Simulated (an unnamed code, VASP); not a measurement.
**Cross-check of AlN between VASP and the unnamed code**

One calculation is typed for both programs; each brings its own data sets and cutoff. How far apart do they land? The cell is taken from a series of VASP runs on this material, whose earlier steps may have relaxed, scaled or displaced it; both programs get it as it stands.

Calculated with the unnamed code; plane waves, with VASP 6.6.1 beside it; zone-centre phonons at PBEsol.

### Step 1. The starting structure

It takes space group F-43m (No. 216, cubic). Conventional cell: a = 4.368 Å, b = 4.368 Å, c = 4.368 Å, α = 90.00°, β = 90.00°, γ = 90.00°. Nearest to Al lie 4 N at 1.89 Å. Nearest to N lie 4 Al at 1.89 Å. Farther neighbours and most contacts between anions are not listed.

### Step 2. VASP: zone-centre phonons, PBEsol

Second derivatives magnify differences that forces hide, and they need a tight electronic threshold.

Lines of VASP's logs that name or quote its potential files are left out.

INCAR reads:

```
SYSTEM = AlN
PREC = Accurate
ENCUT = 520
EDIFF = 1E-08
NELM = 100
ISMEAR = 0
SIGMA = 0.02
LREAL = .FALSE.
ALGO = Normal
GGA = PS
NBANDS = 10
LORBIT = 11
LWAVE = .FALSE.
LCHARG = .FALSE.
KPAR = 4
IBRION = 8
LEPSILON = .TRUE.
```

POSCAR reads:

```
AlN
1.0
    0.0000000000      2.1839940000      2.1839940000
    2.1839940000      0.0000000000      2.1839940000
    2.1839940000      2.1839940000      0.0000000000
Al N
1 1
Direct
    0.0000000000      0.0000000000      0.0000000000
    0.7500000000      0.7500000000      0.7500000000
```

KPOINTS reads:

```
Automatic mesh
0
Gamma
16 16 16
0 0 0
```

The projector-augmented-wave data sets are Al and N (PBE family, release 64).

Run with:

```
$ mpirun -np 4 vasp_std
```

Numbers of over 12 decimals in the logs are rounded to 6 here.

What it wrote:

```text
[banner, memory and clock lines left out]
running    4 mpi-ranks, on    1 nodes
 distrk:  each k-point on    1 cores,    4 groups
 distr:  one band on    1 cores,    1 groups

 POSCAR found type information on POSCAR AlN
 POSCAR found :  2 types and       2 ions
|                                                                             |
|               ----> ADVICE to this user running VASP <----                  |
|                                                                             |
|     You enforced a specific xc type in the INCAR file but a different       |
|     [... a line on the potential file left out ...]
|     I HOPE YOU KNOW WHAT YOU ARE DOING!                                     |
|                                                                             |

 LDA part: xc-table for (Slater+PW92), standard interpolation
 POSCAR, INCAR and KPOINTS ok, starting setup
 FFT: planning ... GRIDC
 FFT: planning ... GRID_SOFT
 FFT: planning ... GRID
 WAVECAR not read
 entering main loop
       N       E                     dE             d eps       ncg     rms          rms(c)
DAV:   1     0.847481997965E+01    0.84748E+01   -0.39429E+03  3052   0.667E+02
DAV:   2    -0.170322608318E+02   -0.25507E+02   -0.24664E+02  3522   0.140E+02
DAV:   3    -0.178390845642E+02   -0.80682E+00   -0.80573E+00  3422   0.240E+01
DAV:   4    -0.178431466696E+02   -0.40621E-02   -0.40619E-02  3284   0.185E+00
DAV:   5    -0.178431930004E+02   -0.46331E-04   -0.46330E-04  3282   0.195E-01    0.829E+00
DAV:   6    -0.156545201319E+02    0.21887E+01   -0.11259E+01  3234   0.179E+01    0.289E+00
DAV:   7    -0.156288896499E+02    0.25630E-01   -0.12693E-01  3150   0.303E+00    0.200E+00
DAV:   8    -0.156114451332E+02    0.17445E-01   -0.23437E-02  3062   0.158E+00    0.489E-01
DAV:   9    -0.156107096146E+02    0.73552E-03   -0.20138E-03  3334   0.299E-01    0.220E-01
DAV:  10    -0.156107366694E+02   -0.27055E-04   -0.18682E-04  3148   0.974E-02    0.226E-02
DAV:  11    -0.156107367891E+02   -0.11967E-06   -0.10052E-06  3330   0.996E-03    0.110E-02
DAV:  12    -0.156107368529E+02   -0.63846E-07   -0.15286E-07  3190   0.379E-03    0.819E-04
DAV:  13    -0.156107368509E+02    0.20440E-08   -0.51592E-08  3076   0.125E-03
   1 F= -.15610737E+02 E0= -.15610737E+02  d E =-.411267E-44
 Linear response reoptimize wavefunctions to high precision
DAV:   1    -0.156107368511E+02   -0.24755E-09   -0.88063E-10  2032   0.293E-04
DAV:   2    -0.156107368512E+02   -0.23192E-10   -0.37890E-11  1616   0.626E-05
 Linear response G [H, r] |phi>, progress :
  Direction:   1
       N       E                     dE             d eps       ncg     rms
RMM:   1    -0.353174159824E+02   -0.35317E+02   -0.28690E+00  7083   0.503E+01
RMM:   2    -0.312508351341E+02    0.40666E+01   -0.12956E+00  4666   0.995E+00
RMM:   3    -0.312575681345E+02   -0.67330E-02   -0.16094E-02  4763   0.989E-01
RMM:   4    -0.312575662460E+02    0.18885E-05   -0.26553E-04  4979   0.132E-01
RMM:   5    -0.312575645793E+02    0.16667E-05   -0.16247E-05  5053   0.180E-02
RMM:   6    -0.312575648917E+02   -0.31236E-06   -0.13308E-05  5296   0.282E-03
RMM:   7    -0.312575649562E+02   -0.64499E-07   -0.12791E-05  5320   0.453E-04
RMM:   8    -0.312575658107E+02   -0.85458E-06   -0.11865E-05  4749   0.114E-04
RMM:   9    -0.312575656790E+02    0.13172E-06   -0.14637E-05  3870   0.744E-05
RMM:  10    -0.312575659706E+02   -0.29157E-06   -0.18452E-05  3511   0.737E-05
RMM:  11    -0.312575658639E+02    0.10665E-06   -0.15356E-05  3062   0.740E-05
RMM:  12    -0.312575660061E+02   -0.14216E-06   -0.16385E-05  2511   0.740E-05
 Linear response G [H, r] |phi>, progress :
  Direction:   2
       N       E                     dE             d eps       ncg     rms
RMM:   1    -0.327269070065E+02   -0.32727E+02    0.37729E+00  7093   0.488E+01
RMM:   2    -0.311323903354E+02    0.15945E+01   -0.10805E+00  4626   0.924E+00
RMM:   3    -0.311417109750E+02   -0.93206E-02   -0.14825E-02  4755   0.931E-01
RMM:   4    -0.311416520820E+02    0.58893E-04   -0.33368E-04  4970   0.128E-01
RMM:   5    -0.311416416080E+02    0.10474E-04   -0.13516E-05  5038   0.175E-02
RMM:   6    -0.311416412360E+02    0.37195E-06   -0.44324E-06  5279   0.275E-03
RMM:   7    -0.311416407907E+02    0.44535E-06    0.40008E-09  5323   0.435E-04
RMM:   8    -0.311416407460E+02    0.44630E-07   -0.58433E-07  4678   0.111E-04
RMM:   9    -0.311416407422E+02    0.38219E-08    0.17907E-07  3791   0.774E-05
RMM:  10    -0.311416407468E+02   -0.45374E-08   -0.21163E-06  3478   0.774E-05
RMM:  11    -0.311416407517E+02   -0.49277E-08   -0.33259E-06  2973   0.777E-05
RMM:  12    -0.311416407455E+02    0.61447E-08   -0.17922E-06  2459   0.778E-05
 Linear response G [H, r] |phi>, progress :
  Direction:   3
       N       E                     dE             d eps       ncg     rms
RMM:   1    -0.272143120130E+02   -0.27214E+02    0.79522E+01  6760   0.498E+01
RMM:   2    -0.250511480547E+02    0.21632E+01   -0.12005E+00  4640   0.923E+00
RMM:   3    -0.250597989879E+02   -0.86509E-02   -0.12970E-02  4709   0.910E-01
RMM:   4    -0.250600179654E+02   -0.21898E-03   -0.18522E-04  4969   0.119E-01
RMM:   5    -0.250600206993E+02   -0.27339E-05   -0.39066E-06  5046   0.165E-02
RMM:   6    -0.250600208354E+02   -0.13608E-06   -0.61061E-07  5172   0.264E-03
[...]
RMM:   4    -0.146868154468E+00   -0.24379E-06   -0.23329E-07  4855   0.313E-03
RMM:   5    -0.146868158097E+00   -0.36284E-08   -0.48526E-09  4772   0.487E-04
 change of polarisation eV/A/(eV/A) component  3 :     0.039    -0.040     0.294
 dielectric tensor                  component  3 :     0.339    -0.345     3.551
 Linear response to external field, progress :
  Direction:   1
       N       E                     dE             d eps       ncg     rms          rms(c)
RMM:   1    -0.214334699849E+00   -0.21433E+00   -0.77136E-01 27993   0.219E+00
RMM:   2    -0.219683937715E+00   -0.53492E-02   -0.18615E-03 20059   0.298E-01    0.690E-01
RMM:   3    -0.214453891777E+00    0.52300E-02   -0.31879E-03 19592   0.375E-01    0.410E-01
RMM:   4    -0.223988907132E+00   -0.95350E-02   -0.49608E-03 20382   0.469E-01    0.570E-02
RMM:   5    -0.225584737010E+00   -0.15958E-02   -0.69211E-05 20481   0.666E-02    0.102E-02
RMM:   6    -0.225662412755E+00   -0.77676E-04   -0.57065E-07 21164   0.651E-03    0.429E-03
RMM:   7    -0.225748398804E+00   -0.85986E-04   -0.16186E-07 20889   0.357E-03    0.322E-04
RMM:   8    -0.225748271676E+00    0.12713E-06   -0.10446E-09 22447   0.294E-04    0.113E-04
RMM:   9    -0.225748539076E+00   -0.26740E-06   -0.36129E-10 18472   0.141E-04    0.126E-05
RMM:  10    -0.225748644108E+00   -0.10503E-06   -0.18991E-10 11486   0.240E-05    0.378E-06
 change of polarisation eV/A/(eV/A) component  1 :     0.417     0.072     0.036
 dielectric tensor                  component  1 :     4.621     0.627     0.313
 Linear response to external field, progress :
  Direction:   2
       N       E                     dE             d eps       ncg     rms          rms(c)
RMM:   1    -0.214337976343E+00   -0.21434E+00   -0.77140E-01 27992   0.219E+00
RMM:   2    -0.219683966849E+00   -0.53460E-02   -0.18616E-03 20060   0.298E-01    0.690E-01
RMM:   3    -0.214454273357E+00    0.52297E-02   -0.31878E-03 19592   0.375E-01    0.410E-01
RMM:   4    -0.223988931358E+00   -0.95347E-02   -0.49605E-03 20382   0.469E-01    0.570E-02
RMM:   5    -0.225584607169E+00   -0.15957E-02   -0.69194E-05 20481   0.666E-02    0.102E-02
RMM:   6    -0.225662390346E+00   -0.77783E-04   -0.57018E-07 21162   0.651E-03    0.429E-03
RMM:   7    -0.225748461482E+00   -0.86071E-04   -0.16270E-07 20872   0.357E-03    0.322E-04
RMM:   8    -0.225748298784E+00    0.16270E-06   -0.10316E-09 22486   0.287E-04    0.124E-04
RMM:   9    -0.225748571227E+00   -0.27244E-06   -0.88581E-11 18404   0.143E-04    0.100E-05
RMM:  10    -0.225748667956E+00   -0.96729E-07   -0.19804E-10 11465   0.219E-05    0.343E-06
 change of polarisation eV/A/(eV/A) component  2 :     0.040     0.417     0.057
 dielectric tensor                  component  2 :     0.348     4.621     0.492
 Linear response to external field, progress :
  Direction:   3
       N       E                     dE             d eps       ncg     rms          rms(c)
RMM:   1    -0.214330607673E+00   -0.21433E+00   -0.77132E-01 27993   0.219E+00
RMM:   2    -0.219683972391E+00   -0.53534E-02   -0.18622E-03 20059   0.298E-01    0.690E-01
RMM:   3    -0.214453958379E+00    0.52300E-02   -0.31878E-03 19588   0.375E-01    0.410E-01
RMM:   4    -0.223988923739E+00   -0.95350E-02   -0.49607E-03 20382   0.469E-01    0.570E-02
RMM:   5    -0.225584617519E+00   -0.15957E-02   -0.69204E-05 20484   0.666E-02    0.102E-02
RMM:   6    -0.225662391199E+00   -0.77774E-04   -0.57237E-07 21163   0.651E-03    0.429E-03
RMM:   7    -0.225748463042E+00   -0.86072E-04   -0.16306E-07 20882   0.357E-03    0.322E-04
RMM:   8    -0.225748298657E+00    0.16439E-06   -0.97229E-10 22492   0.287E-04    0.124E-04
RMM:   9    -0.225748571520E+00   -0.27286E-06    0.53203E-10 18399   0.143E-04    0.100E-05
RMM:  10    -0.225748668276E+00   -0.96756E-07   -0.18559E-10 11437   0.219E-05    0.343E-06
 change of polarisation eV/A/(eV/A) component  3 :     0.035     0.074     0.417
 dielectric tensor                  component  3 :     0.301     0.639     4.621
 Linear response DOF=           2
 Linear response progress:
  Degree of freedom:   1/  2
       N       E                     dE             d eps       ncg     rms          rms(c)
RMM:   1    -0.601573848185E-02   -0.60157E-02   -0.43603E-03 29567   0.701E-01
RMM:   2    -0.542174219022E-02    0.59400E-03   -0.28298E-04 19143   0.145E-01    0.869E-02
RMM:   3    -0.532820991011E-02    0.93532E-04   -0.64863E-05 19928   0.520E-02    0.475E-02
RMM:   4    -0.534217568913E-02   -0.13966E-04   -0.56852E-05 19787   0.490E-02    0.804E-03
RMM:   5    -0.534149864038E-02    0.67705E-06   -0.16038E-06 20205   0.904E-03    0.876E-04
RMM:   6    -0.534055775143E-02    0.94089E-06   -0.19004E-07 20498   0.995E-04    0.414E-04
RMM:   7    -0.533941649040E-02    0.11413E-05   -0.13903E-07 20562   0.576E-04    0.355E-05
RMM:   8    -0.533942439620E-02   -0.79058E-08    0.19425E-09 21227   0.546E-05    0.174E-05
 first order change of Fermi-energy  -0.29752E-04
 force on displaced ion       1 direction 1 : -14.671  -0.000  -0.000
 Born effective charge ion    1 direction 1 :   2.535   0.000   0.000
 Linear response progress:
  Degree of freedom:   2/  2
       N       E                     dE             d eps       ncg     rms          rms(c)
RMM:   1    -0.233128662084E+00   -0.23313E+00    0.21762E-01 24170   0.324E+00
RMM:   2    -0.234575455800E+00   -0.14468E-02   -0.24043E-03 19116   0.438E-01    0.172E-01
RMM:   3    -0.235468546148E+00   -0.89309E-03   -0.63428E-04 18294   0.177E-01    0.855E-02
RMM:   4    -0.237248811784E+00   -0.17803E-02   -0.54364E-04 18202   0.159E-01    0.220E-02
RMM:   5    -0.237261030320E+00   -0.12219E-04   -0.16741E-05 20675   0.353E-02    0.224E-03
RMM:   6    -0.237275398695E+00   -0.14368E-04   -0.16903E-07 21089   0.319E-03    0.100E-03
RMM:   7    -0.237272358950E+00    0.30397E-05   -0.36558E-08 20930   0.100E-03    0.681E-05
RMM:   8    -0.237271286478E+00    0.10725E-05    0.10712E-09 21486   0.126E-04    0.353E-05
RMM:   9    -0.237271259990E+00    0.26487E-07    0.19280E-09 21970   0.466E-05    0.292E-06
RMM:  10    -0.237271278695E+00   -0.18705E-07    0.78030E-10 22732   0.896E-06    0.139E-06
RMM:  11    -0.237271282822E+00   -0.41270E-08   -0.26950E-09 19164   0.669E-06    0.106E-07
 first order change of Fermi-energy   0.19422E-03
 force on displaced ion       2 direction 1 : -14.670  -0.000  -0.000
 Born effective charge ion    2 direction 1 :  -2.534   0.000   0.000
 Born effective charges drift removed
 Linear response finished
```

Hardware: 4 MPI ranks of AMD EPYC 9R45 (Zen 5), shared host.

OUTCAR, selected parts (step 2):

```text
ion  position               nearest neighbor table
   1  0.000  0.000  0.000-   2 1.89   2 1.89   2 1.89   2 1.89
   2  0.750  0.750  0.750-   1 1.89   1 1.89   1 1.89   1 1.89

  LATTYP: Found a face centered cubic cell.
 ALAT       =     4.3679880000

 Subroutine GETGRP returns: Found 24 space group operations
 (whereof 24 operations were pure point group operations)

The static configuration has the point symmetry T_d .

 Found    145 irreducible k-points:

   k-points           NKPTS =    145   k-points in BZ     NKDIM =    145   number of bands    NBANDS=     10

   dimension x,y,z NGX =    24 NGY =   24 NGZ =   24
   dimension x,y,z NGXF=    48 NGYF=   48 NGZF=   48

   ENCUT  =  520.0 eV  38.22 Ry    6.18 a.u.   5.74  5.74  5.74*2*pi/ulx,y,z

   NELECT =       8.0000    total number of electrons

 k-points in reciprocal lattice and weights: Automatic mesh
   0.00000000  0.00000000  0.00000000       0.000
   0.06250000  0.00000000  0.00000000       0.002
   0.12500000  0.00000000  0.00000000       0.002
   0.18750000  0.00000000  0.00000000       0.002
   0.25000000  0.00000000  0.00000000       0.002
   0.31250000  0.00000000  0.00000000       0.002
   0.37500000  0.00000000  0.00000000       0.002
   0.43750000  0.00000000  0.00000000       0.002
   0.50000000  0.00000000  0.00000000       0.001
[...]
-0.31250000  0.50000000  0.18750000       0.003
  -0.25000000  0.50000000  0.25000000       0.001

 average (electrostatic) potential at core
       1 -71.3220       2 -59.9990

  Total        0.1742532      0.1742532      0.1742532     -0.0000000     -0.0000000     -0.0000000
  in kB       13.4000716     13.4000716     13.4000716     -0.0000000     -0.0000000     -0.0000000
  external PRESSURE =      13.4000716 kB  Pullay stress =       0.0000000 kB

  energy-cutoff  :      520.00
  volume of cell :       20.83
      direct lattice vectors                 reciprocal lattice vectors
     0.000000000  2.183994000  2.183994000    -0.228938358  0.228938358  0.228938358
     2.183994000  0.000000000  2.183994000     0.228938358 -0.228938358  0.228938358
     2.183994000  2.183994000  0.000000000     0.228938358  0.228938358 -0.228938358

 POSITION                                       TOTAL-FORCE (eV/Angst)
 -----------------------------------------------------------------------------------
      0.00000      0.00000      0.00000         0.000000      0.000000      0.000000
      3.27599      3.27599      3.27599        -0.000000     -0.000000     -0.000000
 -----------------------------------------------------------------------------------
    total drift:                               -0.000000     -0.000000     -0.000000

 MACROSCOPIC STATIC DIELECTRIC TENSOR (including local field effects in DFT)
 ------------------------------------------------------
           4.621096     0.000000    -0.000000
           0.000000     4.621096    -0.000000
           0.000000     0.000000     4.621096
 ------------------------------------------------------

 PIEZOELECTRIC TENSOR (including local field effects)  for field in x, y, z        (C/m^2)
          XX          YY          ZZ          XY          YZ          ZX
  --------------------------------------------------------------------------------
  x    -0.00000    -0.00000    -0.00000     0.00000     0.61365     0.00000
  y    -0.00000    -0.00000     0.00000     0.00000     0.00000     0.61365
  z    -0.00000    -0.00000     0.00000     0.61365     0.00000     0.00000

 BORN EFFECTIVE CHARGES (including local field effects) (in |e|, cummulative output)
 ---------------------------------------------------------------------------------
 ion    1
    1     2.53464     0.00000    -0.00000
    2    -0.00000     2.53464    -0.00000
    3     0.00000     0.00000     2.53464
 ion    2
    1    -2.53464     0.00000     0.00000
    2     0.00000    -2.53464     0.00000
    3    -0.00000    -0.00000    -2.53464

 Eigenvectors and eigenvalues of the dynamical matrix
 ----------------------------------------------------

   1 f  =   19.722366 THz   123.919282 2PiTHz  657.867325 cm-1    81.565116 meV
             X         Y         Z           dx          dy          dz
      0.000000  0.000000  0.000000     0.000000    0.584520    0.000000
      3.275991  3.275991  3.275991     0.000000   -0.811379    0.000000

   2 f  =   19.722366 THz   123.919282 2PiTHz  657.867325 cm-1    81.565116 meV
             X         Y         Z           dx          dy          dz
      0.000000  0.000000  0.000000    -0.584520    0.000000    0.000000
      3.275991  3.275991  3.275991     0.811379    0.000000    0.000000

   3 f  =   19.722366 THz   123.919282 2PiTHz  657.867325 cm-1    81.565116 meV
             X         Y         Z           dx          dy          dz
      0.000000  0.000000  0.000000     0.000000    0.000000   -0.584520
      3.275991  3.275991  3.275991     0.000000    0.000000    0.811379

   4 f/i=    0.000547 THz     0.003436 2PiTHz    0.018243 cm-1     0.002262 meV
             X         Y         Z           dx          dy          dz
      0.000000  0.000000  0.000000     0.811379    0.000000    0.000000
      3.275991  3.275991  3.275991     0.584520    0.000000    0.000000

   5 f/i=    0.000547 THz     0.003436 2PiTHz    0.018243 cm-1     0.002262 meV
             X         Y         Z           dx          dy          dz
      0.000000  0.000000  0.000000     0.000000   -0.811379    0.000000
      3.275991  3.275991  3.275991     0.000000   -0.584520    0.000000

   6 f/i=    0.000547 THz     0.003436 2PiTHz    0.018243 cm-1     0.002262 meV
             X         Y         Z           dx          dy          dz
      0.000000  0.000000  0.000000     0.000000    0.000000    0.811379
      3.275991  3.275991  3.275991     0.000000    0.000000    0.584520

 MACROSCOPIC STATIC DIELECTRIC TENSOR IONIC CONTRIBUTION
 ------------------------------------------------------
           3.803359    -0.000000    -0.000000
          -0.000000     3.803359    -0.000000
          -0.000000    -0.000000     3.803359
 ------------------------------------------------------

 ELASTIC MODULI CONTR FROM IONIC RELAXATION (kBar)
 Direction    XX          YY          ZZ          XY          YZ          ZX
 --------------------------------------------------------------------------------
 XX          -0.0000     -0.0000      0.0000      0.0000      0.0000      0.0000
 YY          -0.0000     -0.0000      0.0000      0.0000      0.0000      0.0000
 ZZ           0.0000      0.0000     -0.0000      0.0000     -0.0000     -0.0000
 XY           0.0000      0.0000      0.0000   -433.9836      0.0000      0.0000
 YZ           0.0000      0.0000     -0.0000      0.0000   -433.9836      0.0000
 ZX           0.0000      0.0000     -0.0000      0.0000      0.0000   -433.9836
 --------------------------------------------------------------------------------

 PIEZOELECTRIC TENSOR IONIC CONTR  for field in x, y, z        (C/m^2)
          XX          YY          ZZ          XY          YZ          ZX
  --------------------------------------------------------------------------------
  x     0.00000     0.00000    -0.00000     0.00000    -1.20891     0.00000
  y     0.00000     0.00000    -0.00000     0.00000     0.00000    -1.20891
  z     0.00000     0.00000     0.00000    -1.20891    -0.00000    -0.00000
```

(Part 1 of 2 ends here.)

[Lines on the potential files, build, host, timing and source positions are cut from VASP's logs without a mark.]

[Logs are printed without paths, hosts, clocks, repeated set-up lines and the standing remarks that a program may print on its own settings, such as how far it seeks lower states.]

[Hosts, paths, dates, database ids (printed as entryN), source tags and the programs' standing remarks are cut or masked in the printed files.]
